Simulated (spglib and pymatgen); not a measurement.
An unreduced description of a crystal follows.

```
CELL_PARAMETERS angstrom
     -7.86982    -5.49806     8.41244
      0.76322    -0.84929   -19.20904
     -2.21631    -5.71651    -4.78340
ATOMIC_POSITIONS crystal
  Ag 0.08057 0.35976 0.84691
  Ag 0.33057 0.10976 0.84691
  Cs 0.36487 0.78786 0.49071
  Cs 0.04627 0.68166 0.20311
  Cs 0.11487 0.03786 0.49071
  Cs 0.29627 0.43166 0.20311
  S  0.78729 0.67010 0.54495
  S  0.56299 0.44580 0.35611
  S  0.27943 0.95500 0.33771
  S  0.13171 0.51452 0.35611
  S  0.62385 0.79942 0.14887
  S  0.84815 0.02372 0.33771
  S  0.69257 0.36814 0.14887
  S  0.71857 0.10138 0.54495
  V  0.58057 0.85976 0.84691
  V  0.83057 0.60976 0.84691
```

Reduce this cell to its standard setting and name the space group.

Orthorhombic, point group mmm, Pearson symbol oF64; the primitive cell holds 16 atoms. Sites, in one of the equivalent choices of origin:

Space group Fddd, origin choice 1 (No. 70); a = 5.8759 Å, b = 14.4000 Å, c = 24.8435 Å, α = 90.00°, β = 90.00°, γ = 90.00°

```json
[
 {"atom": "Cs", "site": "16g", "symmetry": "..2", "x": "0.0000", "y": "0.0000", "z": "0.3219"},
 {"atom": "V", "site": "8b", "symmetry": "222", "x": "0.5000", "y": "0.5000", "z": "0.5000"},
 {"atom": "Ag", "site": "8a", "symmetry": "222", "x": "0.0000", "y": "0.0000", "z": "0.0000"},
 {"atom": "S", "site": "32h", "symmetry": "1", "x": "0.2972", "y": "0.0906", "z": "0.0518"}
]
```

The structure is the DFT-relaxed one (GGA, GGA+U or r2SCAN) of Materials Project entry mp-8684. Worked out with spglib and pymatgen to 0.01 Å.
